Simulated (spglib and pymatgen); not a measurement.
Na3AlAs2: orthorhombic, a = 6.9284 Å, b = 13.5418 Å, c = 6.1578 Å, α = 90.00°, β = 90.00°, γ = 90.00°.

**Question.** Give the spacings of the planes (232) and (1 3 -1) and the angle between them.

**Answer.** d(232) = 2.050 Å, d(1 3 -1) = 3.223 Å, angle between normals 75.5°; both lie in the zone [-9 4 3].

**Question.** Give the spacings of the planes (2 -1 2) and (-1 1 0) and the angle between them.

**Answer.** d(2 -1 2) = 2.269 Å, d(-1 1 0) = 6.168 Å, angle between normals 131.3°; both lie in the zone [-2 -2 1].

**Question.** Compute d for (-2 -1 3) and (313) and their interplanar angle.

**Answer.** d(-2 -1 3) = 1.751 Å, d(313) = 1.524 Å, angle between normals 73.4°; both lie in the zone [-6 15 1].

Structure: Materials Project mp-8543, relaxed with DFT. (spglib and pymatgen; tolerance 0.01 Å.)
